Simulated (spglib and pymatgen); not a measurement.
Simulated powder pattern, Co Kα, λ = 1.79026 Å (kinematic, ideal powder, no thermal factors, no anomalous dispersion; the 14 strongest lines at most, above 1 %, up to 2θ = 90°):

```json
[
 {"2θ (°)": "25.43", "I/Imax (%)": "15"},
 {"2θ (°)": "27.87", "I/Imax (%)": "37"},
 {"2θ (°)": "32.29", "I/Imax (%)": "24"},
 {"2θ (°)": "38.08", "I/Imax (%)": "89"},
 {"2θ (°)": "41.54", "I/Imax (%)": "100"},
 {"2θ (°)": "43.16", "I/Imax (%)": "24"},
 {"2θ (°)": "49.30", "I/Imax (%)": "29"},
 {"2θ (°)": "50.76", "I/Imax (%)": "25"},
 {"2θ (°)": "52.23", "I/Imax (%)": "23"},
 {"2θ (°)": "60.17", "I/Imax (%)": "20"},
 {"2θ (°)": "66.39", "I/Imax (%)": "25"},
 {"2θ (°)": "74.66", "I/Imax (%)": "17"},
 {"2θ (°)": "80.29", "I/Imax (%)": "24"},
 {"2θ (°)": "83.69", "I/Imax (%)": "16"}
]
```

Question: Pick the candidate that matches the pattern.
A. TbZnPd, P-62m (No. 189), a = b = 7.2532 Å, c = 3.8598 Å, α = β = 90.00°, γ = 120.00°
B. Tb(SiPd)2, I4/mmm (No. 139), a = b = 4.1384 Å, c = 9.9313 Å, α = β = γ = 90.00°
C. TbCdPd, P-62m (No. 189), a = b = 7.5629 Å, c = 3.9356 Å, α = β = 90.00°, γ = 120.00°
D. TbMgPd, P-62m (No. 189), a = b = 7.4345 Å, c = 4.0672 Å, α = β = 90.00°, γ = 120.00°

Answer: D, TbMgPd, P-62m (No. 189), a = b = 7.4345 Å, c = 4.0672 Å, α = β = 90.00°, γ = 120.00°

Other candidates: Tb(SiPd)2, DFT-relaxed, Materials Project mp-4250; TbCdPd, DFT-relaxed, Materials Project mp-1208303; TbZnPd, DFT-relaxed, Materials Project mp-1079386.

Structure: Materials Project mp-1207014, relaxed with DFT. By spglib and pymatgen, symprec 0.01 Å.
